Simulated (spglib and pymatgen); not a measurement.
Input:

```xyz
10
Lattice="0.0000 4.2322 4.2322 4.2322 0.0000 4.2322 4.2322 4.2322 0.0000" Properties=species:S:1:pos:R:3 pbc="T T T"
K      2.1161     2.1161     2.1161
Sr     6.3482     6.3482     6.3482
Ce     0.0000     0.0000     0.0000
Sb     4.2322     4.2322     4.2322
O      2.2226     4.2322     4.2322
O      4.2322     4.2322     6.2417
O      6.2417     4.2322     4.2322
O      4.2322     4.2322     2.2226
O      4.2322     2.2226     4.2322
O      4.2322     6.2417     4.2322
```

Task: Determine the space group and list the independent atoms.

Result: Cubic, point group -43m, Pearson symbol cF40; the primitive cell holds 10 atoms. Sites, in one of the equivalent choices of origin:

Space group F-43m (No. 216); a = b = c = 8.4643 Å, α = β = γ = 90.00°

```json
[
 {"atom": "K", "site": "4d", "symmetry": "-43m", "x": "0.7500", "y": "0.7500", "z": "0.7500"},
 {"atom": "Sr", "site": "4c", "symmetry": "-43m", "x": "0.2500", "y": "0.2500", "z": "0.2500"},
 {"atom": "Ce", "site": "4a", "symmetry": "-43m", "x": "0.0000", "y": "0.0000", "z": "0.0000"},
 {"atom": "Sb", "site": "4b", "symmetry": "-43m", "x": "0.5000", "y": "0.5000", "z": "0.5000"},
 {"atom": "O", "site": "24f", "symmetry": "2.mm", "x": "0.0000", "y": "0.0000", "z": "0.2626"}
]
```

The structure is the DFT-relaxed one (GGA, GGA+U or r2SCAN) of Materials Project entry mp-1522476. Worked out with spglib and pymatgen to 0.01 Å.
